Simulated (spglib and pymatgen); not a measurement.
**Tm$_{3}$Al$_{2}$ in P4₂/mnm**

Space group P4₂/mnm (No. 136); a = 8.0745 Å, b = 8.0745 Å, c = 7.5012 Å, α = 90.00°, β = 90.00°, γ = 90.00°

| atom | site | symmetry | x | y | z |
|---|---|---|---|---|---|
| Tm | 4d | -4.. | 0.0000 | 0.5000 | 0.2500 |
| Tm | 4f | m.2m | 0.3482 | 0.3482 | 0.0000 |
| Tm | 4g | m.2m | 0.2982 | 0.2982 | 0.5000 |
| Al | 8j | ..m | 0.1188 | 0.1188 | 0.1983 |

**Question.** Generate every atomic position in the conventional cell.

**Answer.** 20 atoms, in fractional coordinates:

| atom | x | y | z |
|---|---|---|---|
| Tm | 0.0000 | 0.5000 | 0.2500 |
| Tm | 0.0000 | 0.5000 | 0.7500 |
| Tm | 0.5000 | 0.0000 | 0.2500 |
| Tm | 0.5000 | 0.0000 | 0.7500 |
| Tm | 0.1518 | 0.8482 | 0.5000 |
| Tm | 0.3482 | 0.3482 | 0.0000 |
| Tm | 0.6518 | 0.6518 | 0.0000 |
| Tm | 0.8482 | 0.1518 | 0.5000 |
| Tm | 0.2018 | 0.7982 | 0.0000 |
| Tm | 0.2982 | 0.2982 | 0.5000 |
| Tm | 0.7018 | 0.7018 | 0.5000 |
| Tm | 0.7982 | 0.2018 | 0.0000 |
| Al | 0.1188 | 0.1188 | 0.1983 |
| Al | 0.1188 | 0.1188 | 0.8017 |
| Al | 0.3812 | 0.6188 | 0.3017 |
| Al | 0.3812 | 0.6188 | 0.6983 |
| Al | 0.6188 | 0.3812 | 0.3017 |
| Al | 0.6188 | 0.3812 | 0.6983 |
| Al | 0.8812 | 0.8812 | 0.1983 |
| Al | 0.8812 | 0.8812 | 0.8017 |

The structure is the DFT-relaxed one (GGA, GGA+U or r2SCAN) of Materials Project entry mp-982635. By spglib and pymatgen, symprec 0.01 Å.
